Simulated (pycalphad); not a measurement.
All values are pycalphad results on the COST 507 light-alloy database (1999) (1 atm), not direct measurements. These are 1990s assessments: newer ones move some temperatures and phases.

Task: How does the equilibrium phase assembly of Al-2.317Sn-1.135Zn (wt.%) change on cooling from 1100 K to 360 K?

Result: 
```tsv
T (K)	phases above	phases below
928.2	liquid	fcc + liquid
498.9	fcc + liquid	bct (Sn) + fcc
```
Changes were sought between steps of 20 K, so a narrower field can be missed.
